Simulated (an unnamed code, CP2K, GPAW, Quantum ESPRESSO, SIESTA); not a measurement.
## a (001) slab of RuAl (cut from a parent of space group no. 221; 6 atoms in the cell) computed with different codes at matched settings

Self-consistent single point, at a second geometry (lattice scaled in the plane by 0.98). First geometry:

```yaml
crystal:
  lattice:
    - [2.99000, 0.00000, 0.00000]
    - [0.00000, 2.99000, 0.00000]
    - [0.00000, 0.00000, 21.47500]
  atoms:
    - { symbol: Al, position: [0.49740, 0.48972, 0.32662] }
    - { symbol: Al, position: [0.50099, 0.48673, 0.46360] }
    - { symbol: Al, position: [0.47156, 0.47903, 0.60415] }
    - { symbol: Ru, position: [0.02773, 0.03209, 0.39396] }
    - { symbol: Ru, position: [0.00028, 0.99873, 0.53690] }
    - { symbol: Ru, position: [0.00204, 0.01370, 0.67475] }
```

Shared settings, as the unnamed code writes them: kpoints.mp_grid.grid = 6 6 1; scf.occupations.method = fermi_dirac; scf.occupations.width = 0.0073 Ry. Potentials and cutoffs stand in the table.

```tsv
code	model	ΔF from the first geometry (meV/atom)	largest force (eV/Å)	cutoff
Quantum ESPRESSO	PBE, GBRV 1.5 ultrasoft (PBE) pseudopotentials	4.6	1.809	40 Ry
CP2K	PBE, GPW, DZVP-MOLOPT-PBE-GTH basis, GTH-PBE potentials (POTENTIAL_UZH)	8.5	1.819	grid 500 Ry
SIESTA	GGA PBE, numerical atomic orbitals DZP, PseudoDojo PBE standard norm-conserving potentials (rewritten from UPF to PSML)	9.1	1.889	grid 300 Ry
unnamed code	PBE, default PAW files	4.5	1.809	default
GPAW	PBE, GPAW PAW datasets PBE (gpaw-data 1.0.1)	7.2	1.822	550 eV
```

Size of the force on each atom (eV/Å): Sizes of forces hide their directions.

```
code                Al1    Al2    Al3    Ru4    Ru5    Ru6
----------------  -----  -----  -----  -----  -----  -----
Quantum ESPRESSO  0.944  0.980  1.130  1.809  0.714  0.540
CP2K              0.921  0.988  1.129  1.819  0.726  0.541
SIESTA            0.953  1.067  1.182  1.889  0.822  0.567
unnamed           0.952  0.974  1.118  1.809  0.709  0.535
GPAW              0.920  0.992  1.148  1.822  0.731  0.546
```

On the unnamed code's run: spin polarisation is off. The two faces of this cut differ, and no dipole correction was used.

The spread over the programs that give each value: ΔF from the first geometry within 4.6 meV/atom; largest force within 0.080 eV/Å.

CP2K and SIESTA use small atom-centred bases, whose incompleteness enters pressures, forces and empty levels differently from a plane-wave cutoff. In the force vectors, CP2K (by 0.081) and SIESTA (by 0.182) lie more than 0.08 eV/Å from the median of the plane-wave programs.

The shared mesh is coarse (it stands for a supercell whose shortest vector is 18 Å), so the values are not converged in it.

The starting cell has typed, rounded lattice constants, without a prior relaxation at this level. The slab is cut from that crystal, and its faces are unrelaxed. Its atoms were displaced at random. For this run, on top of that: lattice scaled in the plane by 0.98.

Keys are those of the unnamed code.
